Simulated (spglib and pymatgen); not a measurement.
V3GaN in Cmcm

```cif
data_Ga4N4V12
_chemical_formula_sum 'V12 Ga4 N4'
_space_group_name_H-M_alt 'Cmcm'
_space_group_IT_number 63
_space_group_name_Hall '-C 2c 2'
_cell_length_a 2.97484
_cell_length_b 10.12257
_cell_length_c 7.82878
_cell_angle_alpha 90.000
_cell_angle_beta 90.000
_cell_angle_gamma 90.000
loop_
_space_group_symop_operation_xyz
  'x, y, z'
  '-x, -y, -z'
  '-x, -y, z+1/2'
  'x, y, -z+1/2'
  'x, -y, -z'
  '-x, y, z'
  '-x, y, -z+1/2'
  'x, -y, z+1/2'
  'x+1/2, y+1/2, z'
  '-x+1/2, -y+1/2, -z'
  '-x+1/2, -y+1/2, z+1/2'
  'x+1/2, y+1/2, -z+1/2'
  'x+1/2, -y+1/2, -z'
  '-x+1/2, y+1/2, z'
  '-x+1/2, y+1/2, -z+1/2'
  'x+1/2, -y+1/2, z+1/2'
loop_
_atom_site_label
_atom_site_type_symbol
_atom_site_symmetry_multiplicity
_atom_site_Wyckoff_symbol
_atom_site_fract_x
_atom_site_fract_y
_atom_site_fract_z
_atom_site_occupancy
V1 V 4 c 0.00000 0.03550 0.25000 1
V2 V 8 f 0.00000 0.37278 0.04462 1
Ga1 Ga 4 c 0.50000 0.24254 0.25000 1
N1 N 4 a 0.00000 0.00000 0.00000 1
```

Q: Do the factor-group analysis of the Γ-point phonons.

A: Point group mmm, 10 atoms in the primitive cell, 30 modes. Γ = 4Ag + 3B1g + B2g + 4B3g + 2Au + 6B1u + 6B2u + 4B3u. Acoustic: B1u + B2u + B3u. IR active: 5B1u + 5B2u + 3B3u. Raman active: 4Ag + 3B1g + B2g + 4B3g. Silent: 2Au. (Labels as in phonopy's character tables, standard setting.)

Q: Can this crystal be polar, piezoelectric or chiral, and how many independent tensor components has it?

A: 
| Item | Result |
|---|---|
| Point group | mmm |
| Centre of inversion | yes |
| Chiral (Sohncke) group | no |
| Spontaneous polarisation | forbidden |
| Dielectric tensor | 3 independent; non-zero ε11, ε22, ε33 |
| Piezoelectric tensor | all zero |
| Elastic tensor | 9 independent; non-zero C11, C12, C13, C22, C23, C33, C44, C55, C66 |

(Cartesian frame: a along x, b in the xy plane; Voigt indices.)

Coordinates from mp-1078963 of the Materials Project (computed, not measured). By spglib and pymatgen, symprec 0.01 Å.
